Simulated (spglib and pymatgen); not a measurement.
```cif
data_CRu3Sc
_chemical_formula_sum 'Sc1 Ru3 C1'
_space_group_name_H-M_alt 'Pm-3m'
_space_group_IT_number 221
_space_group_name_Hall '-P 4 2 3'
_cell_length_a 4.06131
_cell_length_b 4.06131
_cell_length_c 4.06131
_cell_angle_alpha 90.000
_cell_angle_beta 90.000
_cell_angle_gamma 90.000
loop_
_atom_site_label
_atom_site_type_symbol
_atom_site_symmetry_multiplicity
_atom_site_Wyckoff_symbol
_atom_site_fract_x
_atom_site_fract_y
_atom_site_fract_z
_atom_site_occupancy
Sc1 Sc 1 a 0.00000 0.00000 0.00000 1
Ru1 Ru 3 c 0.00000 0.50000 0.50000 1
C1 C 1 b 0.50000 0.50000 0.50000 1
```

Q: List the strongest reflections for Cu Kα radiation (λ = 1.54184 Å).

A: Simulated powder pattern, Cu Kα, λ = 1.54184 Å (kinematic, ideal powder, no thermal factors, no anomalous dispersion; the 30 strongest lines at most, above 1 %, up to 2θ = 90°):

```json
[
 {"2θ (°)": "21.88", "d (Å)": "4.061", "I/Imax (%)": "14", "hkl": "(100)"},
 {"2θ (°)": "31.14", "d (Å)": "2.872", "I/Imax (%)": "5.1", "hkl": "(110)"},
 {"2θ (°)": "38.39", "d (Å)": "2.345", "I/Imax (%)": "100", "hkl": "(111)"},
 {"2θ (°)": "44.62", "d (Å)": "2.031", "I/Imax (%)": "54", "hkl": "(200)"},
 {"2θ (°)": "50.23", "d (Å)": "1.816", "I/Imax (%)": "5.4", "hkl": "(210)"},
 {"2θ (°)": "55.42", "d (Å)": "1.658", "I/Imax (%)": "2.2", "hkl": "(211)"},
 {"2θ (°)": "64.94", "d (Å)": "1.436", "I/Imax (%)": "33", "hkl": "(220)"},
 {"2θ (°)": "69.43", "d (Å)": "1.354", "I/Imax (%)": "2.5", "hkl": "(221)+(300)"},
 {"2θ (°)": "73.78", "d (Å)": "1.284", "I/Imax (%)": "1.0", "hkl": "(310)"},
 {"2θ (°)": "78.04", "d (Å)": "1.225", "I/Imax (%)": "35", "hkl": "(311)"},
 {"2θ (°)": "82.23", "d (Å)": "1.172", "I/Imax (%)": "11", "hkl": "(222)"},
 {"2θ (°)": "86.38", "d (Å)": "1.126", "I/Imax (%)": "1.2", "hkl": "(320)"}
]
```

Structure: Materials Project mp-7130, relaxed with DFT. (spglib and pymatgen; tolerance 0.01 Å.)
